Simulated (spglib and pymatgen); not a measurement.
Space group P4/mmm (No. 123); a = 3.544 Å, b = 3.544 Å, c = 10.591 Å, α = 90.00°, β = 90.00°, γ = 90.00°

```
atom  site  symmetry       x       y       z
----  ----  --------  ------  ------  ------
Mn      1a     4/mmm  0.0000  0.0000  0.0000
Ga      2g       4mm  0.0000  0.0000  0.3338
Ni      1c     4/mmm  0.5000  0.5000  0.0000
Ni      2h       4mm  0.5000  0.5000  0.3338
Ni      4i      2mm.  0.0000  0.5000  0.1671
Ni      2e      mmm.  0.0000  0.5000  0.5000
```

The cell is strained by -3 % along [010]; perpendicular directions and fractional coordinates are kept.

**Question.** What space group results, and how do the sites split?

**Answer.** Orthorhombic, point group mmm (order 8, from 16), Pearson symbol oP12. Sites in one of the equivalent settings:

Space group Pmmm (No. 47); a = 3.4377 Å, b = 3.5440 Å, c = 10.5908 Å, α = β = γ = 90.00°

```tsv
atom	site	symmetry	x	y	z
Mn	1a	mmm	0.0000	0.0000	0.0000
Ga	2q	mm2	0.0000	0.0000	0.3338
Ni	1f	mmm	0.5000	0.5000	0.0000
Ni	2t	mm2	0.5000	0.5000	0.3338
Ni	2r	mm2	0.0000	0.5000	0.1671
Ni	2s	mm2	0.5000	0.0000	0.1671
Ni	1g	mmm	0.0000	0.5000	0.5000
Ni	1d	mmm	0.5000	0.0000	0.5000
```

The structure is the DFT-relaxed one (GGA, GGA+U or r2SCAN) of Materials Project entry mp-1222110. Analysis: spglib and pymatgen, 0.01 Å.
